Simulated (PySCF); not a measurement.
Gas-phase reaction: 3 GeH4 + 6 C4H6 (butadiene) ⇌ 3 Ge(CH3)4 + 2 C6H6

Method: PySCF energies (xtb for GFN2) plus ideal-gas RRHO corrections (1 bar). † marks an energy on the PBE0/def2-TZVP geometry and frequencies; other levels use their own. MP2 freezes the core. All species are closed-shell singlets. Ge: all electrons, no relativistic terms. MP2 isn't extrapolated to the basis-set limit.

GFN2-xTB gives ΔH°(298 K) = -808 kJ.

**Question.** What do HF/def2-TZVP†, MP2/def2-TZVPP†, PBE/def2-SVP give?

**Answer.** HF/def2-TZVP†: -903 kJ; MP2/def2-TZVPP†: -1262 kJ; PBE/def2-SVP: -1050 kJ. For scale, ΔH°(298 K) is -808 kJ at this level, -1125 kJ at ωB97M-V/def2-TZVP†, and runs from -1262 to -808 kJ over the 18 levels computed († marks an energy on the PBE0/def2-TZVP geometry).
